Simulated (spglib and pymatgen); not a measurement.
## Dy₃InN in Pm-3m

```cif
data_Dy3InN
_chemical_formula_sum 'Dy3 In1 N1'
_space_group_name_H-M_alt 'Pm-3m'
_space_group_IT_number 221
_space_group_name_Hall '-P 4 2 3'
_cell_length_a 4.79207
_cell_length_b 4.79207
_cell_length_c 4.79207
_cell_angle_alpha 90.000
_cell_angle_beta 90.000
_cell_angle_gamma 90.000
loop_
_atom_site_label
_atom_site_type_symbol
_atom_site_symmetry_multiplicity
_atom_site_Wyckoff_symbol
_atom_site_fract_x
_atom_site_fract_y
_atom_site_fract_z
_atom_site_occupancy
Dy1 Dy 3 c 0.00000 0.50000 0.50000 1
In1 In 1 a 0.00000 0.00000 0.00000 1
N1 N 1 b 0.50000 0.50000 0.50000 1
```

**Question.** How many optical modes are there at Γ, of which symmetry, and which show in IR and Raman spectra?

**Answer.** Point group m-3m, 5 atoms in the primitive cell, 15 modes. Γ = 4T1u + T2u. Acoustic: T1u. IR active: 3T1u. Raman active: none. Silent: T2u. (Labels as in phonopy's character tables, standard setting.)

**Question.** Can this crystal be polar, piezoelectric or chiral, and how many independent tensor components has it?

**Answer.** 
* **Point group**: m-3m
* **Centre of inversion**: yes
* **Chiral (Sohncke) group**: no
* **Spontaneous polarisation**: forbidden
* **Dielectric tensor**: 1 independent; non-zero ε11, ε22, ε33
* **Piezoelectric tensor**: all zero
* **Elastic tensor**: 3 independent; non-zero C11, C12, C13, C22, C23, C33, C44, C55, C66

(Cartesian frame: a along x, b in the xy plane; Voigt indices.)

The structure is the DFT-relaxed one (GGA, GGA+U or r2SCAN) of Materials Project entry mp-31056. Analysis: spglib and pymatgen, 0.01 Å.
